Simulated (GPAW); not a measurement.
## N K ELNES/XANES of rock-salt (TiN)₁₋ₓ(ZrN)ₓ at x = 0.25 from DFT

Aim: the N K edge in rock-salt (TiN)₁₋ₓ(ZrN)ₓ at x = 0.25, one member of a composition series.

Calculated with GPAW 26.7.0; X-ray absorption from dipole matrix elements to empty bands, plane-wave PAW LDA.

## 1. Starting point

The cell holds 16 atoms: 2 Zr, 8 N and 6 Ti. Its edges and angles: a = 6.116 Å, b = 6.116 Å, c = 6.116 Å, α = 60.0°, β = 60.0°, γ = 60.0°. 16-atom rock-salt cell, 2 of 8 Ti sites taken by Zr at random, lattice constants typed for the ends and interpolated (Vegard).

## 2. Relaxation

Bond lengths around the absorber set the edge shape, so the atoms are relaxed before any spectrum.

Input file relax.py:

```python
import numpy as np
from ase import Atoms
from ase.parallel import parprint, paropen
from gpaw import GPAW, PW, FermiDirac, Mixer, MixerDif, setup_paths
from ase.optimize import BFGS

atoms = Atoms('ZrNTiNTiNTiNTiNTiNZrNTiN',
    cell=[[0, 4.3245, 4.3245],
     [4.3245, 0, 4.3245],
     [4.3245, 4.3245, 0]],
    scaled_positions=[[0.999408, 0.000904, 0.001641],
     [0.74813, 0.250772, 0.250689],
     [0.999118, 0.998338, 0.499188],
     [0.74963, 0.24972, 0.753096],
     [0.003753, 0.499573, 0.001949],
     [0.749604, 0.747199, 0.247624],
     [0.996915, 0.497065, 0.495952],
     [0.749601, 0.75164, 0.749986],
     [0.501433, 0.997297, 0.999271],
     [0.243657, 0.25003, 0.248694],
     [0.499496, 0.005622, 0.496072],
     [0.248532, 0.249954, 0.746605],
     [0.498077, 0.498863, 0.998879],
     [0.253896, 0.752147, 0.25211],
     [0.50011, 0.502169, 0.496492],
     [0.252476, 0.745595, 0.752839]],
    pbc=True)
atoms.calc = GPAW(legacy_gpaw=True, mode=PW(500, force_complex_dtype=True), xc='LDA', setups={},
    kpts={'size': (4, 4, 4), 'gamma': True}, occupations=FermiDirac(0.08),
    charge=0, mixer=Mixer(0.1, 5, 50), maxiter=150,
    convergence={'density': 0.0001, 'eigenstates': 1e-6}, txt='relax.txt')
steps = []
opt = BFGS(atoms, logfile='-')
opt.attach(lambda: steps.append([atoms.get_potential_energy(), float(np.linalg.norm(atoms.get_forces(), axis=1).max())]))
done = opt.run(fmax=0.05, steps=30)
out = dict(done=bool(done), steps=steps, frac=atoms.get_scaled_positions().tolist())
import json
with paropen('out.json', 'w') as f:
    json.dump(out, f)
```

Command:

```sh
> OMP_NUM_THREADS=1 mpirun -n 4 gpaw python relax.py
```

Numbers of over 12 decimals in the logs are rounded to 6 here.

The program printed:

```text
Input parameters:
  convergence: {density: 0.0001,
                eigenstates: 1e-06}
  kpts: {gamma: True,
         size: (4, 4, 4)}
  maxiter: 150
  mixer: {backend: pulay,
          beta: 0.1,
          method: separate,
          nmaxold: 5,
          weight: 50}
  mode: {ecut: 500.0,
         force_complex_dtype: True,
         name: pw}
  occupations: {fixmagmom: False,
                name: fermi-dirac,
[...]
15 N    -0.00240   -0.03103   -0.00280
Step     Time          Energy          fmax
BFGS:    0 02:03:51     -160.429253        1.602864
BFGS:    1 02:04:27     -160.556528        1.135562
BFGS:    2 02:05:20     -160.702987        0.143569
BFGS:    3 02:05:46     -160.705851        0.112530
BFGS:    4 02:06:18     -160.707510        0.087502
BFGS:    5 02:06:40     -160.708461        0.067433
BFGS:    6 02:07:12     -160.709214        0.070202
BFGS:    7 02:07:31     -160.709420        0.047161
[key lines of the parts left out:]
Converged after 5 iterations.
Dipole moment: (0.226631, 0.434846, 0.196262) |e|*Ang
Free energy:   -160.709420
Fermi level: 12.19421
```

Elapsed: 5.2 min, on 4 MPI ranks of Intel Xeon Platinum 8488C (Sapphire Rapids), shared host; peak memory 0.41 GiB; 21 min of CPU time.

In 7 steps the energy fell by 279 meV (energies extrapolated to zero smearing) and the largest force to 0.047 eV/Å. Atom 4 (N; the text counts from 1, the script from 0) is among those that moved most, by 0.09 Å.

## 3. Ground state of the crystal

The ground state comes first: it tells whether the system has a gap, which decides how the excited electron is treated.

Input file scf.py:

```python
import numpy as np
from ase import Atoms
from ase.parallel import parprint, paropen
from gpaw import GPAW, PW, FermiDirac, Mixer, MixerDif, setup_paths
from gpaw.test import gen
setup_paths.insert(0, '.')
gen('N', name='nch1s', xcname='LDA', corehole=(1, 0, 0), write_xml=True)
from gpaw.mpi import world
world.barrier()

atoms = Atoms('ZrNTiNTiNTiNTiNTiNZrNTiN',
    cell=[[0, 4.3245, 4.3245],
     [4.3245, 0, 4.3245],
     [4.3245, 4.3245, 0]],
    scaled_positions=[[0.9997233, 0.0000606, 0.9994291],
     [0.7497599, 0.2496434, 0.260424],
     [0.9994238, 0.9993918, 0.4999365],
     [0.7495555, 0.2497691, 0.738914],
     [0.0004129, 0.4991951, 0.9999282],
     [0.7442062, 0.7445814, 0.2548041],
     [0.9987383, 0.4994813, 0.4987646],
     [0.7550195, 0.7550479, 0.7439655],
     [0.500543, 0.0000333, 0.9999242],
     [0.2445394, 0.2444559, 0.2546518],
     [0.4987019, 0.0005347, 0.4987213],
     [0.2549022, 0.2551719, 0.74416],
     [0.4999083, 0.5000584, 0.9989772],
     [0.2494659, 0.7496265, 0.260499],
     [0.4993707, 0.4999066, 0.4995374],
     [0.2496872, 0.7497371, 0.7388823]],
    pbc=True)
atoms.calc = calc = GPAW(legacy_gpaw=True, mode=PW(500, force_complex_dtype=True), xc='LDA', setups={1: 'nch1s'},
    kpts={'size': (4, 4, 4), 'gamma': True}, occupations=FermiDirac(0.05),
    charge=0, mixer=Mixer(0.1, 5, 50), maxiter=150,
    convergence={'density': 0.0001, 'eigenstates': 1e-6}, txt='scf.txt')
energy = atoms.get_potential_energy() + calc.get_reference_energy()
ef = calc.get_fermi_level()
out = dict(energy=energy, fermi=ef, forces=atoms.get_forces().tolist())
parprint(f'all-electron energy {energy:.4f} eV, Fermi level {ef:.4f} eV')
ev = np.array([[calc.get_eigenvalues(k, s) for k in range(len(calc.get_ibz_k_points()))] for s in range(calc.get_number_of_spins())])
out['homo'], out['lumo'], out['counts'] = ev[ev < ef].max(), ev[ev > ef].min(), sorted(set((ev < ef).sum((0, 2)).tolist()))
out['filled'] = (ev[:, 0] < ef).sum(1).tolist()
import json
with paropen('out.json', 'w') as f:
    json.dump(out, f)
```

Command:

```sh
> OMP_NUM_THREADS=1 mpirun -n 4 gpaw python scf.py
```

The program printed:

```text
Input parameters:
  convergence: {density: 0.0001,
                eigenstates: 1e-06}
  kpts: {gamma: True,
         size: (4, 4, 4)}
  maxiter: 150
  mixer: {backend: pulay,
          beta: 0.1,
          method: separate,
          nmaxold: 5,
          weight: 50}
  mode: {ecut: 500.0,
         force_complex_dtype: True,
         name: pw}
  occupations: {fixmagmom: False,
                name: fermi-dirac,
                width: 0.05}
  setups: {1: nch1s}

Initialize ...

[... PAW data sets ...]

Reference energy: -346383.815296  # eV

Spin-paired calculation

[... convergence settings ...]
Symmetries present (total): 1
  [... symmetry matrices ...]

64 k-points: 4 x 4 x 4 Monkhorst-Pack grid + [1/8,1/8,1/8]
36 k-points in the irreducible part of the Brillouin zone
       k-points in crystal coordinates                weights
   0:     0.00000000    0.00000000    0.00000000          1/64
   1:     0.00000000    0.00000000    0.25000000          2/64
   2:     0.00000000    0.00000000    0.50000000          1/64
   3:     0.00000000    0.25000000   -0.25000000          2/64
   4:     0.00000000    0.25000000    0.00000000          2/64
   5:     0.00000000    0.25000000    0.25000000          2/64
   6:     0.00000000    0.25000000    0.50000000          2/64
   7:     0.00000000    0.50000000    0.00000000          1/64
   8:     0.00000000    0.50000000    0.25000000          2/64
   9:     0.00000000    0.50000000    0.50000000          1/64
          ...
  35:     0.50000000    0.50000000    0.50000000          1/64

Wave functions: Plane wave expansion
  Cutoff energy: 500.000 eV
  Number of coefficients (min, max): 4088, 4128
  Pulay-stress correction: 0.000000 eV/Ang^3 (de/decut=0.000000)
  Using FFTW library
  Wavefunction extrapolation:
    Improved wavefunction reuse through dual PAW basis

Occupation numbers: Fermi-Dirac:
  width: 0.0500  # eV

Eigensolver
   Davidson(niter=2)

Densities:
  Coarse grid: 32*32*32 grid
  Fine grid: 64*64*64 grid
  Total Charge: 0.000000

Density mixing:
  Method: separate
  Backend: pulay
  Linear mixing parameter: 0.1
  old densities: 5
  Width of damping distribution: 1.1
  Damping of long wavelength oscillations: 50

[... Hamiltonian set-up ...]
Number of atoms: 16
Number of atomic orbitals: 136
Number of bands in calculation: 86
Number of valence electrons: 136
Bands to converge: occupied

... initialized

Initializing position-dependent things.

Density initialized from atomic densities
Creating initial wave functions:
  86 bands from LCAO basis set

                    Ti

                    N
               Ti
             N  Zr
              N     Zr
        N    Ti   N

            N  Ti
        Ti   N     Ti
       N

Atomic positions and initial magnetic moments

Positions:
   0 Zr     4.322293    8.645335    4.323565    ( 0.0000,  0.0000,  0.0000)
   1 N      2.205786    4.368540    4.321920    ( 0.0000,  0.0000,  0.0000)
   2 Ti     6.483845    6.483984    8.643878    ( 0.0000,  0.0000,  0.0000)
   3 N      4.275560    6.436886    4.321579    ( 0.0000,  0.0000,  0.0000)
   4 Ti     6.482959    4.325975    2.160555    ( 0.0000,  0.0000,  0.0000)
   5 N      4.321843    4.320220    6.438262    ( 0.0000,  0.0000,  0.0000)
   6 Ti     4.316914    6.475951    6.479051    ( 0.0000,  0.0000,  0.0000)
[...]
13 N      4.368288    2.205343    4.320575    ( 0.0000,  0.0000,  0.0000)
  14 Ti     4.322096    4.319778    4.321375    ( 0.0000,  0.0000,  0.0000)
  15 N      6.437535    4.275069    4.322010    ( 0.0000,  0.0000,  0.0000)

Unit cell:
           periodic     x           y           z      points  spacing
  1. axis:    yes    0.000000    4.324500    4.324500    32     0.1560
  2. axis:    yes    4.324500    0.000000    4.324500    32     0.1560
  3. axis:    yes    4.324500    4.324500    0.000000    32     0.1560

  Lengths:   6.115767   6.115767   6.115767
  Angles:   60.000000  60.000000  60.000000

Effective grid spacing dv^(1/3) = 0.1703

iter:   1  -175.675086
iter:   2  -166.186676   -0.37  -0.97
iter:   3  -160.263320   +0.27  -1.10
iter:   4  -160.593863   -0.64  -1.57
iter:   5  -161.994018   -1.01  -1.56
iter:   6  -161.250916   -0.36  -1.48
iter:   7  -160.743455   -1.63  -1.89
iter:   8  -160.600239   -1.70  -2.18
iter:   9  -160.600567   -2.86  -2.63
iter:  10  -160.630948c  -2.21  -2.70
iter:  11  -160.596092c  -2.65  -2.48
iter:  12  -160.597232c  -3.73  -3.03
iter:  13  -160.597476c  -4.41  -3.18
iter:  14  -160.596771c  -3.68  -3.20
iter:  15  -160.596809c  -4.68  -3.72
iter:  16  -160.596816c  -5.37  -3.87
iter:  17  -160.596816c  -5.18  -4.07c
iter:  18  -160.596819c  -6.20c -4.23c

Converged after 18 iterations.

Dipole moment: (0.226577, 0.434563, 0.196304) |e|*Ang

Energy contributions relative to reference atoms: (reference = -346383.815296)

Kinetic:       +101.913061
Potential:     -108.054842
External:        +0.000000
XC:            -154.152350
Entropy (-ST):   -0.095870
Local:           -0.254752
SIC:             +0.000000
--------------------------
Free energy:   -160.644754
Extrapolated:  -160.596819

Showing only first 2 kpts
 Kpt  Band  Eigenvalues  Occupancy
  0    66     10.05323    2.00000
  0    67     11.63256    1.99997
  0    68     11.63724    1.99997
  0    69     11.63755    1.99997

  1    66     10.35380    2.00000
  1    67     12.00048    1.95993
  1    68     12.00335    1.95761
  1    69     12.16421    1.29844

Fermi level: 12.19499

No gap
No difference between direct/indirect transitions

Forces in eV/Ang:
  0 Zr   -0.00685    0.02207   -0.01193
  1 N     0.00824   -0.01891    0.00166
  2 Ti    0.00033   -0.00102    0.01227
  3 N    -0.02191   -0.01613    0.00285
  4 Ti    0.00830   -0.01082   -0.00006
  5 N    -0.00943   -0.00099   -0.00787
  6 Ti    0.01005    0.02346    0.02411
[...]
13 N    -0.00547   -0.00384    0.01545
 14 Ti   -0.01027    0.00645   -0.00502
 15 N    -0.00704   -0.02344   -0.00148
Scalar-relativistic atomic LDA calculation for N (Nitrogen, Z=7)
Core hole in 1s state (1s occupation: 2.0)
300 radial gridpoints.
|------------------------------------------------|
|------------------------------------------------|
[... the atom generator's iteration count ...]

Energy contributions:
-------------------------
Kinetic:      +53.816217
XC:            -6.142385
Potential:   -101.727472
-------------------------
Total:        -54.053639

state      eigenvalue         ekin         rmax
-----------------------------------------------
1s^2.0 :   -14.019608    21.782698        0.149
2s^2.0 :    -0.676924     2.368146        1.016
2p^3.0 :    -0.265967     1.838177        0.965
-----------------------------------------------
(units: Bohr and Hartree)

Generating PAW setup
Kinetic energy of the core from tauc = 43.592016
Cutoffs:
rc(s)=1.140
rc(p)=1.000
rc(d)=1.090
rc(vbar)=1.120
rc(comp)=1.090
rc(nct)=1.140

Kinetic energy of the core states: 43.565395
Charge: 0.0
Core electrons: 2.0
Valence electrons: 5.0
Pseudo-core charge: 0.013034
Shape function alpha=8.417
Pseudo-electron charge 5.012684
state    eigenvalue         norm
--------------------------------
2s(2) :    -0.676924     1.071713
*s    :     0.323076
2p(3) :    -0.265967     0.952074
*p    :     0.734033
*d    :     0.000000
--------------------------------

Diagonalizing with gridspacing h=0.050

state   all-electron     PAW
-------------------------------
2s:      -0.676924    -0.677975
2p:      -0.265967    -0.268121
*d:                    0.048644
*f:                    0.076426
-------------------------------
all-electron energy -346544.4121 eV, Fermi level 12.1950 eV
```

The job ended after 90 s (4 MPI ranks; peak memory 0.4 GiB; 6 min of CPU time).

The mesh shows no gap, so the system is treated as a metal and the core electron is put at the Fermi level (neutral cell).

## 4. Reference energy of the cell

The photon energy needs a difference of total energies, so the cell and mesh of the coming hole run are first run without a hole.

scf.py: that of step 3 with these lines changed.

```diff
@@ -32,3 +32,3 @@
 atoms.calc = calc = GPAW(legacy_gpaw=True, mode=PW(500, force_complex_dtype=True), xc='LDA', setups={1: 'nch1s'},
-    kpts={'size': (4, 4, 4), 'gamma': True}, occupations=FermiDirac(0.05),
+    kpts={'size': (4, 4, 4), 'gamma': True}, occupations=FermiDirac(0.1),
     charge=0, mixer=Mixer(0.1, 5, 50), maxiter=150,
```

The program printed:

```text
Input parameters:
  convergence: {density: 0.0001,
                eigenstates: 1e-06}
  kpts: {gamma: True,
         size: (4, 4, 4)}
  maxiter: 150
  mixer: {backend: pulay,
          beta: 0.1,
          method: separate,
          nmaxold: 5,
          weight: 50}
  mode: {ecut: 500.0,
         force_complex_dtype: True,
         name: pw}
  occupations: {fixmagmom: False,
                name: fermi-dirac,
[...]
2s(2) :    -0.676924     1.071713
*s    :     0.323076
2p(3) :    -0.265967     0.952074
*p    :     0.734033
*d    :     0.000000
--------------------------------

Diagonalizing with gridspacing h=0.050

state   all-electron     PAW
-------------------------------
2s:      -0.676924    -0.677975
2p:      -0.265967    -0.268121
*d:                    0.048644
*f:                    0.076426
-------------------------------
all-electron energy -346544.4393 eV, Fermi level 12.1930 eV
[key lines of the parts left out:]
Converged after 18 iterations.
Dipole moment: (0.226286, 0.434333, 0.196160) |e|*Ang
Free energy:   -160.760766
Fermi level: 12.19300
```

Run time: 91 s. Hardware: 4 MPI ranks; peak memory 0.4 GiB.

Reference energy: -346544.439 eV with the cores included.

(Part 1 of 3 ends here.)

[Banner, clock and machine lines of the logs are left out without a mark of their own.]

[Logs are printed without paths, hosts, clocks, repeated set-up lines and the standing remarks that a program may print on its own settings, such as how far it seeks lower states.]

[Hosts, paths, dates, database ids (printed as entryN), source tags and the programs' standing remarks are cut or masked in the printed files.]

[Lists of maxima count a maximum above −3 eV only where it reaches 4 % of the highest in the window and stands out from its surroundings by 2 % of it (1.5 % where it reaches 55 %); shoulders and weaker maxima are passed over, and of the rest the first, up to two pre-edge ones and the few strongest are named.]
